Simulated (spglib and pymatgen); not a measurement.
```
Ba2PrNbO6
1.0
    0.00000     4.37812     4.37812
    4.37812     0.00000     4.37812
    4.37812     4.37812     0.00000
Ba Pr Nb O
2 1 1 6
Direct
  0.25000   0.25000   0.25000
  0.75000   0.75000   0.75000
  0.50000   0.50000   0.50000
  0.00000   0.00000   0.00000
  0.76872   0.23128   0.23128
  0.23128   0.76872   0.76872
  0.23128   0.76872   0.23128
  0.76872   0.23128   0.76872
  0.23128   0.23128   0.76872
  0.76872   0.76872   0.23128
```

**Question.** Compute the reciprocal basis b1, b2, b3 (a_i·b_j = 2π δ_ij).

**Answer.** rows in 1/Å:
```
-0.7176   0.7176   0.7176
 0.7176  -0.7176   0.7176
 0.7176   0.7176  -0.7176
```

Zone volume 1.478 Å⁻³.

**Question.** Reduce the Γ-centred 5×5×5 Monkhorst–Pack mesh by symmetry and time reversal: how many points are left?

**Answer.** 10 of 125.

Structure: Materials Project mp-1228384, relaxed with DFT. Analysis: spglib and pymatgen, 0.01 Å.
